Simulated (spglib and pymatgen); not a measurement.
Space group P4/nmm, origin choice 1 (No. 129); a = b = 4.049 Å, c = 6.789 Å, α = β = γ = 90.00°

```tsv
atom	site	symmetry	x	y	z
Nd	2c	4mm	0.5000	0.0000	0.1741
Cl	2c	4mm	0.0000	0.5000	0.3721
O	2a	-4m2	0.0000	0.0000	0.0000
```

**Question.** Do the factor-group analysis of the Γ-point phonons.

**Answer.** Point group 4/mmm, 6 atoms in the primitive cell, 18 modes. Γ = 2A1g + B1g + 3Eg + 3A2u + 3Eu. Acoustic: A2u + Eu. IR active: 2A2u + 2Eu. Raman active: 2A1g + B1g + 3Eg. Silent: none. (Labels as in phonopy's character tables, standard setting.)

The structure is the DFT-relaxed one (GGA, GGA+U or r2SCAN) of Materials Project entry mp-23058. Analysis: spglib and pymatgen, 0.01 Å.
